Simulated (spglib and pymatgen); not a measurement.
## SrSnP: one structure

Given:

```yaml
crystal:
  lattice:
    - [4.38119, 0.00000, 0.00000]
    - [0.00000, 4.38119, 0.00000]
    - [0.00000, 0.00000, 8.98224]
  atoms:
    - { symbol: Sr, position: [0.00000, 0.50000, 0.66746] }
    - { symbol: Sr, position: [0.50000, 0.00000, 0.33254] }
    - { symbol: Sn, position: [0.50000, 0.00000, 0.94737] }
    - { symbol: Sn, position: [0.00000, 0.50000, 0.05263] }
    - { symbol: P, position: [0.00000, 0.50000, 0.32606] }
    - { symbol: P, position: [0.50000, 0.00000, 0.67394] }
```

Task: Find the space group, the conventional cell and the occupied Wyckoff positions.

Result: Tetragonal, point group 4/mmm, Pearson symbol tP6; the primitive cell holds 6 atoms. Sites, in one of the equivalent choices of origin:

Space group P4/nmm, origin choice 1 (No. 129); a = b = 4.3812 Å, c = 8.9822 Å, α = β = γ = 90.00°

```
atom  site  symmetry       x       y       z
----  ----  --------  ------  ------  ------
Sr      2c       4mm  0.5000  0.0000  0.3325
Sn      2c       4mm  0.0000  0.5000  0.0526
P       2c       4mm  0.0000  0.5000  0.3261
```

The structure is the DFT-relaxed one (GGA, GGA+U or r2SCAN) of Materials Project entry mp-8539. By spglib and pymatgen, symprec 0.01 Å.
